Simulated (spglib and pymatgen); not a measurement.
TiCuSn: one structure

```yaml
crystal:
  lattice:
    - [4.38903, 0.00000, 0.00000]
    - [-2.19451, 3.80101, 0.00000]
    - [0.00000, 0.00000, 6.00583]
  atoms:
    - { symbol: Ti, position: [0.00000, 0.00000, 0.49862] }
    - { symbol: Ti, position: [0.00000, 0.00000, 0.99862] }
    - { symbol: Cu, position: [0.66667, 0.33333, 0.27983] }
    - { symbol: Cu, position: [0.33333, 0.66667, 0.77983] }
    - { symbol: Sn, position: [0.66667, 0.33333, 0.74355] }
    - { symbol: Sn, position: [0.33333, 0.66667, 0.24355] }
```

**Question.** Give it as an XYZ file.

**Answer.** 
```xyz
6
Lattice="4.3890 0.0000 0.0000 -2.1945 3.8010 0.0000 0.0000 0.0000 6.0058" Properties=species:S:1:pos:R:3 pbc="T T T"
Ti     0.0000     0.0000     2.9946
Ti     0.0000     0.0000     5.9975
Cu     2.1945     1.2670     1.6806
Cu     0.0000     2.5340     4.6835
Sn     2.1945     1.2670     4.4656
Sn     0.0000     2.5340     1.4627
```

The structure is the DFT-relaxed one (GGA, GGA+U or r2SCAN) of Materials Project entry mp-19983. (spglib and pymatgen; tolerance 0.01 Å.)
